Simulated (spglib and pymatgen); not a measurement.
```cif
data_Sb8Si4Ti20
_chemical_formula_sum 'Ti20 Si4 Sb8'
_space_group_name_H-M_alt 'I4/mcm'
_space_group_IT_number 140
_space_group_name_Hall '-I 4 2c'
_cell_length_a 10.41519
_cell_length_b 10.41519
_cell_length_c 5.10308
_cell_angle_alpha 90.000
_cell_angle_beta 90.000
_cell_angle_gamma 90.000
loop_
_atom_site_label
_atom_site_type_symbol
_atom_site_symmetry_multiplicity
_atom_site_Wyckoff_symbol
_atom_site_fract_x
_atom_site_fract_y
_atom_site_fract_z
_atom_site_occupancy
Ti1 Ti 4 b 0.00000 0.50000 0.25000 1
Ti2 Ti 16 k 0.20910 0.07269 0.00000 1
Si1 Si 4 a 0.00000 0.00000 0.25000 1
Sb1 Sb 8 h 0.16418 0.33582 0.00000 1
```

### Question
Decompose the zone-centre vibrations into irreducible representations and say which are IR or Raman active.

### Answer
Point group 4/mmm, 16 atoms in the primitive cell, 48 modes. Γ = 3A1g + 4A2g + 3B1g + 4B2g + 5Eg + A1u + 4A2u + 2B1u + B2u + 8Eu. Acoustic: A2u + Eu. IR active: 3A2u + 7Eu. Raman active: 3A1g + 3B1g + 4B2g + 5Eg. Silent: 4A2g + A1u + 2B1u + B2u. (Labels as in phonopy's character tables, standard setting.)

The structure is the DFT-relaxed one (GGA, GGA+U or r2SCAN) of Materials Project entry mp-1208204. (spglib and pymatgen; tolerance 0.01 Å.)
